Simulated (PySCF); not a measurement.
Gas-phase reaction: AlHCl2 = AlCl + HCl

Computed with PySCF and rigid-rotor harmonic-oscillator thermochemistry at 1 bar. † marks an energy on the PBE0/def2-TZVP geometry and frequencies; other levels use their own. MP2 and CCSD(T) freeze the core. 6-31G* has spherical d functions here. All species are closed-shell singlets. B3LYP is the form with VWN-RPA correlation. AlHCl2: computed as isolated molecules; such fragments, hydroxides, amides, oligomers or adducts are transient or little studied in the gas. MP2 isn't extrapolated to the basis-set limit; its ΔH°(298 K) is 230.3 kJ in def2-SVP and 225.8 kJ in def2-TZVPP. CCSD(T) isn't extrapolated to the basis-set limit; its ΔH°(298 K) is 210.2 kJ in def2-SVP and 209.0 kJ in def2-TZVPP. The harmonic model lacks anharmonicity and excited electronic states, which grow with temperature; levels with a mode under 35 cm⁻¹ are left out.

```
level                ΔE electronic, kJ  ΔH°(298 K), kJ  ΔS°(298 K), J/K  ΔG°(1800 K), kJ
-------------------  -----------------  --------------  ---------------  ---------------
B3LYP/6-31G*                       208             206              126              -13
B3LYP/def2-TZVP†                   204             203              126              -16
BLYP/def2-TZVP†                    190             189              126              -30
CCSD(T)/def2-SVP†                  211             210              126               -9
CCSD(T)/def2-TZVPP†                210             209              126              -10
MP2/def2-SVP†                      231             230              126               11
MP2/def2-TZVPP†                    227             226              126                7
PBE/def2-SVP                       215             214              126               -4
PBE0/def2-TZVP                     216             215              126               -4
LDA/def2-TZVP†                     221             220              126                1
```
ΔH° is lowest at BLYP/def2-TZVP† and highest at MP2/def2-SVP†. No reference value is set beside these.
